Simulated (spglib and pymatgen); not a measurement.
Simulated powder pattern, Fe Kα, λ = 1.93735 Å (kinematic, ideal powder, no thermal factors, no anomalous dispersion; the 14 strongest lines at most, above 1 %, up to 2θ = 90°):

| 2θ (°) | I/Imax (%) |
|---|---|
| 10.91 | 19 |
| 18.97 | 30 |
| 21.92 | 100 |
| 28.96 | 80 |
| 29.15 | 52 |
| 36.27 | 87 |
| 36.96 | 82 |
| 44.18 | 25 |
| 44.61 | 31 |
| 44.70 | 17 |
| 49.31 | 20 |
| 50.50 | 29 |
| 63.98 | 24 |
| 65.44 | 22 |

Problem. Pick the candidate that matches the pattern.
A. Na5WNO4, Cmc2₁ (No. 36), a = 9.9937 Å, b = 5.8472 Å, c = 10.7720 Å, α = β = γ = 90.00°
B. NaSc(WO4)2, P2/c (No. 13), a = 10.1935 Å, b = 5.8770 Å, c = 5.1529 Å, α = γ = 90.00°, β = 91.44°
C. NaFe(WO4)2, P2/c (No. 13), a = 10.0260 Å, b = 5.8297 Å, c = 5.0778 Å, α = γ = 90.00°, β = 90.92°
D. RbSc(WO4)2, C2/c (No. 15), a = 10.9172 Å, b = 10.2589 Å, c = 7.3898 Å, α = γ = 90.00°, β = 130.37°

Solution. B, NaSc(WO4)2, P2/c (No. 13), a = 10.1935 Å, b = 5.8770 Å, c = 5.1529 Å, α = γ = 90.00°, β = 91.44°

Other candidates: Na5WNO4, DFT-relaxed, Materials Project mp-558401; NaFe(WO4)2, DFT-relaxed, Materials Project mp-22076; RbSc(WO4)2, DFT-relaxed, Materials Project mp-1209239.

Structure: Materials Project mp-1210161, relaxed with DFT. (spglib and pymatgen; tolerance 0.01 Å.)
